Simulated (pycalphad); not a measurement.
Source of the numbers: pycalphad with the COST 507 light-alloy database (1999); pressure 1 atm. These are 1990s assessments: newer ones move some temperatures and phases. Phase fractions are per mole of atoms.

### Question
Compare equilibrium and Scheil-Gulliver solidification of Zn-31.64Al (wt.%).

### Answer
Both start at the liquidus, 795 K. In full equilibrium the last liquid goes at 706 K (range 89 K), and at 690 K the alloy holds fcc. With no diffusion in the solid (Scheil-Gulliver, steps of 2 K) the liquid lasts to an invariant point at 654 K (range 141 K), where the last 0.26 of it freezes; the solid then holds fcc 0.81, hcp (Zn) 0.19.

| last step ahead of the change, T (K) | liquid left there | liquid composition there (wt.%) | solids forming below it |
|---|---|---|---|
| 795 | 1.00 | 31.6 Al | fcc |
| 654 | 0.26 | 5.2 Al | fcc + hcp (Zn) |
Solids once formed stay as they are in this model, so peritectic reactions do not proceed; the changes are located to one step.
